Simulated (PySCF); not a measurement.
Gas-phase reaction: 2 Ti(NH₂)₄ + 4 Cl₂ = 2 TiCl₄.NH₃ + 2 H₂ + 3 N₂H₂

Energies from PySCF, thermal terms from the rigid-rotor harmonic-oscillator model, ideal gas at 1 bar. † marks an energy on the PBE0/def2-TZVP geometry and frequencies; other levels use their own. MP2 and CCSD(T) freeze the core. 6-31G* has spherical d functions here. All species are closed-shell singlets. B3LYP is the form with VWN-RPA correlation. Adducts (TiCl₄.NH₃) have no counterpoise correction, and HF, PBE, BLYP, B3LYP and PBE0 lack dispersion. Ti(NH₂)₄, TiCl₄.NH₃: computed as isolated molecules; such fragments, hydroxides, amides, oligomers or adducts are transient or little studied in the gas. MP2 isn't extrapolated to the basis-set limit. CCSD(T) isn't extrapolated to the basis-set limit. Warning, large T1 diagnostic: Ti(NH₂)₄, TiCl₄.NH₃ (CCSD(T)/def2-SVP†).

| level | ΔH°(298 K), kJ |
|---|---|
| B3LYP/6-31G* | -690 |
| CCSD(T)/def2-SVP† | -837 |
| MP2/def2-SVP† | ? |
| MP2/def2-TZVPP† | -675 |
| PBE0/def2-SVP† | ? |
| PBE0/def2-TZVP | ? |
| r2SCAN/def2-TZVP† | ? |
| ωB97X-V/def2-TZVP† | -594 |

Question: Fill in the missing entries.

Answer: 
- MP2/def2-SVP†, ΔH°(298 K), kJ: -867
- PBE0/def2-SVP†, ΔH°(298 K), kJ: -707
- PBE0/def2-TZVP, ΔH°(298 K), kJ: -571
- r2SCAN/def2-TZVP†, ΔH°(298 K), kJ: -638
